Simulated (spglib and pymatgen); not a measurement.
Space group P4/mmm (No. 123); a = b = 4.2869 Å, c = 8.3319 Å, α = β = γ = 90.00°

| atom | site | symmetry | x | y | z |
|---|---|---|---|---|---|
| Ce | 1b | 4/mmm | 0.0000 | 0.0000 | 0.5000 |
| Al | 2h | 4mm | 0.5000 | 0.5000 | 0.3520 |
| Al | 4i | 2mm. | 0.0000 | 0.5000 | 0.1677 |
| Pd | 1a | 4/mmm | 0.0000 | 0.0000 | 0.0000 |

Question: Decompose the zone-centre vibrations into irreducible representations and say which are IR or Raman active.

Answer: Point group 4/mmm, 8 atoms in the primitive cell, 24 modes. Γ = 2A1g + B1g + 3Eg + 4A2u + B2u + 5Eu. Acoustic: A2u + Eu. IR active: 3A2u + 4Eu. Raman active: 2A1g + B1g + 3Eg. Silent: B2u. (Labels as in phonopy's character tables, standard setting.)

Structure: Materials Project mp-1213784, relaxed with DFT. Analysis: spglib and pymatgen, 0.01 Å.
